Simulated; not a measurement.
Input and output of a self-consistent single point for Nb (Im-3m, 1 atom in the cell) (unnamed code).

Level of theory: PBE, harder PAW files (source: dft) (plane waves; the unnamed code).

```
Nb
1.0
   -1.65825     1.65825     1.65825
    1.65825    -1.65825     1.65825
    1.65825     1.65825    -1.65825
Nb
1
Direct
  0.00000   0.00000   0.00000
```

Reference input (self-consistent single point, DFT, PBE, plane waves, PAW files): basis.ecutwfc = 420 eV; kpoints.mp_grid.grid = 14 14 14; hamiltonian.xc = pbe; hamiltonian.pseudopotentials = {kind: paw} (the program's default PAW files); scf.occupations.method = fermi_dirac; scf.occupations.width = 0.1 eV. This run's input differs from it in these lines:

Input for the unnamed code:
```diff
@@ -8,3 +8,3 @@
 basis:
-  ecutwfc: 420.0
+  ecutwfc: 390.0
 kpoints:
@@ -13,3 +13,3 @@
   xc: pbe
-  pseudopotentials: { paw: { folder: ./paw }, kind: paw }
+  pseudopotentials: { kind: paw, source: dft }
 scf:
```

Log, with long lists cut:

```
SCF iter   1: F=—  HF=-4561.879252 eV  |F-HF|=—  |Δ(HF+E_count)|=         —  Δρ=7.93e-2  dr2=1.28e0  ethr=3.10e-3  ⟨swp⟩=4.6  Hψ=5957  notcnv=0
all-band conjugate gradients solve this SCF's bands
preconditioner: auto → none
SCF iter   2: F=—  HF=-4561.428503 eV  |F-HF|=—  |Δ(HF+E_count)|=   4.51e-1  Δρ=2.39e-2  dr2=4.89e-2  ethr=3.10e-3  ⟨swp⟩=2.2  Hψ=2995  notcnv=0  defer=7
SCF iter   3: F=—  HF=-4561.424461 eV  |F-HF|=—  |Δ(HF+E_count)|=   4.04e-3  Δρ=9.02e-3  dr2=5.62e-3  ethr=3.76e-4  ⟨swp⟩=1.0  Hψ=1137  notcnv=0  defer=7
SCF iter   4: F=—  HF=-4561.424694 eV  |F-HF|=—  |Δ(HF+E_count)|=   2.33e-4  Δρ=4.83e-4  dr2=1.13e-5  ethr=4.33e-5  ⟨swp⟩=1.0  Hψ=1141  notcnv=0  defer=7
SCF iter   5: F=—  HF=-4561.424707 eV  |F-HF|=—  |Δ(HF+E_count)|=   1.30e-5  Δρ=4.06e-5  dr2=2.41e-7  ethr=8.66e-8  ⟨swp⟩=3.0  Hψ=1858  notcnv=0  defer=7
SCF iter   6: F=-4561.424707 eV  HF=-4561.424707 eV  |F-HF|=3.50e-10  |Δ(HF+E_count)|=   8.23e-8  Δρ=2.35e-6  dr2=5.77e-10  ethr=7.69e-10  ⟨swp⟩=5.8  Hψ=5130  notcnv=0
SCF 1 converged in 6 iterations: F = -4561.424707 eV  dr2 = 5.77e-10
Free energy (F): -4561.424707 eV
Internal energy: -4561.373336 eV  (E = F + TS)
E sigma→0 (E₀):  -4561.399022 eV
Entropy (-TS):   -0.051371 eV (-51.371 meV/atom)
Fermi energy:    17.675686 eV
--- Forces (eV/Å), atoms counted from 1 ---
  atom   1  Nb     0.00000000    -0.00000000     0.00000000
--- Stress (GPa, compression-positive) ---
       -0.534837       0.000000      -0.000000
       -0.000000      -0.534837       0.000000
        0.000000      -0.000000      -0.534837
  P = ⅓ Tr σ = -0.5348 GPa (-5.348 kbar)
  The stress holds the Pulay correction. Without it, at fixed plane waves, as pw.x and ABINIT print it: P = -17.3363 GPa
```

The run converged in 6 iterations. Against the reference run the pressure hardly changes (-0.54 to -0.53 GPa).

The starting cell has typed, rounded lattice constants, without a prior relaxation at this level. Its lattice was rescaled by up to half a per cent. Spin polarisation is off. The unnamed code's pressure includes its estimate of the finite-basis (Pulay) stress. Without the estimate this run gives -17.34 GPa. The cutoff lies below the one recommended for these files.
